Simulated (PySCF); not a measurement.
Gas-phase reaction: SeF₄ + F₂ = SeF₆

Computed with PySCF (xtb for GFN2) and rigid-rotor harmonic-oscillator thermochemistry at 1 bar. † marks an energy on the PBE0/def2-TZVP geometry and frequencies; other levels use their own. CCSD(T) freezes the core. All species are closed-shell singlets. Se: all electrons, no relativistic terms. CCSD(T) isn't extrapolated to the basis-set limit. Warning, point group unlike the PBE0 one: SeF₄ (GFN2-xTB).

```json
[
 {"level": "CCSD(T)/def2-SVP†", "ΔH°(298 K), kJ": "…"},
 {"level": "GFN2-xTB", "ΔH°(298 K), kJ": "-271"},
 {"level": "PBE0/def2-QZVP†", "ΔH°(298 K), kJ": "-372"},
 {"level": "PBE0/def2-SVP†", "ΔH°(298 K), kJ": "…"},
 {"level": "ωB97M-V/def2-TZVP†", "ΔH°(298 K), kJ": "-374"},
 {"level": "ωB97X-V/def2-TZVP†", "ΔH°(298 K), kJ": "…"}
]
```

Question: Fill in the missing entries.

Answer: 
- CCSD(T)/def2-SVP†, ΔH°(298 K), kJ: -361
- PBE0/def2-SVP†, ΔH°(298 K), kJ: -371
- ωB97X-V/def2-TZVP†, ΔH°(298 K), kJ: -381
